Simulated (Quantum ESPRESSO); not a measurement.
Cs₂NaAlH₆, space group Fm-3m (No. 225):

```
AlCs2NaH6
1.0
    0.00000     4.31296     4.31296
    4.31296     0.00000     4.31296
    4.31296     4.31296     0.00000
Cs Na Al H
2 1 1 6
Direct
  0.25000   0.25000   0.25000
  0.75000   0.75000   0.75000
  0.50000   0.50000   0.50000
  0.00000   0.00000   0.00000
  0.20876   0.79124   0.79124
  0.79124   0.20876   0.20876
  0.79124   0.20876   0.79124
  0.20876   0.79124   0.20876
  0.79124   0.79124   0.20876
  0.20876   0.20876   0.79124
```
The geometry is a computed Materials Project entry, not a measured one. It is Cs2NaAlH6 in Fm-3m; whether this form has been observed was not checked. Stability against distortions was not tested.

```tsv
site	Wyckoff letter	site symmetry
Cs	c	-43m
Na	b	m-3m
Al	a	m-3m
H	e	4mm
```

Cores are frozen. Against all-electron runs on small test molecules, this scheme's |Vzz| missed by −3 to +1 % on H.

Problem. Where does symmetry force the field gradient to vanish or to be axial, and what does PBE PAW (JTH datasets; density from pw.x of a modified build of Quantum ESPRESSO, gradients reconstructed from it by a script) give?

Solution. 
| site | by symmetry | Vzz (a.u.) | η_Q |
|---|---|---|---|
| Cs | vanishes (cubic site) | 0 | – |
| Na | vanishes (cubic site) | 0 | – |
| Al | vanishes (cubic site) | 0 | – |
| H | axial, η = 0 (an axis of order 3 or more) | 0.053 | 0.00 |
